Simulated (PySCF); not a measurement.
trifluoroiodomethane (CF3I), singlet, at a GFN2-xTB geometry (all electrons, no relativity). Base run: PBE0/STO-3G (PySCF).

Geometry (Å):
```xyz
5

F     -1.6654     1.1888    -0.2364
C     -1.1822    -0.0236    -0.0309
F     -1.6674    -0.4766     1.1113
F     -1.6055    -0.8105    -1.0040
I      0.9724     0.0194     0.0254
```
Charge 0, spin multiplicity 1.
All else is at PySCF's defaults.
Base energy -7185.09787 Eh.

The base run was repeated with changes; each row names its change, and settings that it needs were set with it.

```csv
change,ΔE vs base (µEh),SCF cycles,outcome
base,0.0,7,converged
conv_tol = 1e-7,0.0,7,converged
conv_tol = 1e-4,2.8,4,converged
solver = newton,0.0,-,converged
level_shift = 0.3 (with mf.max_cycle = 100),0.0,12,converged
diis = off (with mf.max_cycle = 100),-,100,not converged
init_guess = sap,0.0,8,converged
level_shift = 1.0 (with mf.max_cycle = 100),0.0,29,converged
DIIS = EDIIS,-,50,not converged
init_guess = 1e,0.0,9,converged
damp = 0.5; diis_start_cycle = 5,0.0,9,converged
level_shift = 0.5 (with mf.max_cycle = 100),0.0,15,converged
init_guess = mod_huckel,0.0,8,converged
```
